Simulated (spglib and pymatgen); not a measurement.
# La5Cu4As4(ClO2)2 in I4/mmm

Space group I4/mmm (No. 139); a = 4.1318 Å, b = 4.1318 Å, c = 42.0114 Å, α = 90.00°, β = 90.00°, γ = 90.00°

```
atom  site  symmetry       x       y       z
----  ----  --------  ------  ------  ------
La      4e       4mm  0.0000  0.0000  0.3614
La      4e       4mm  0.0000  0.0000  0.1959
La      2a     4/mmm  0.0000  0.0000  0.0000
Cu      8g      2mm.  0.0000  0.5000  0.0645
As      4e       4mm  0.0000  0.0000  0.4697
As      4e       4mm  0.0000  0.0000  0.0959
Cl      4e       4mm  0.0000  0.0000  0.2716
O       8g      2mm.  0.0000  0.5000  0.1672
```

Expand the sites to the full conventional cell.

38 atoms, in fractional coordinates:

```
atom       x       y       z
----  ------  ------  ------
La    0.0000  0.0000  0.3614
La    0.0000  0.0000  0.6386
La    0.5000  0.5000  0.1386
La    0.5000  0.5000  0.8614
La    0.0000  0.0000  0.1959
La    0.0000  0.0000  0.8041
La    0.5000  0.5000  0.3041
La    0.5000  0.5000  0.6959
La    0.0000  0.0000  0.0000
La    0.5000  0.5000  0.5000
Cu    0.0000  0.5000  0.0645
Cu    0.0000  0.5000  0.4355
Cu    0.0000  0.5000  0.5645
Cu    0.0000  0.5000  0.9355
Cu    0.5000  0.0000  0.0645
Cu    0.5000  0.0000  0.4355
Cu    0.5000  0.0000  0.5645
Cu    0.5000  0.0000  0.9355
As    0.0000  0.0000  0.4697
As    0.0000  0.0000  0.5303
As    0.5000  0.5000  0.0303
As    0.5000  0.5000  0.9697
As    0.0000  0.0000  0.0959
As    0.0000  0.0000  0.9041
As    0.5000  0.5000  0.4041
As    0.5000  0.5000  0.5959
Cl    0.0000  0.0000  0.2716
Cl    0.0000  0.0000  0.7284
Cl    0.5000  0.5000  0.2284
Cl    0.5000  0.5000  0.7716
O     0.0000  0.5000  0.1672
O     0.0000  0.5000  0.3328
O     0.0000  0.5000  0.6672
O     0.0000  0.5000  0.8328
O     0.5000  0.0000  0.1672
O     0.5000  0.0000  0.3328
O     0.5000  0.0000  0.6672
O     0.5000  0.0000  0.8328
```

Structure: Materials Project mp-1188264, relaxed with DFT. Worked out with spglib and pymatgen to 0.01 Å.
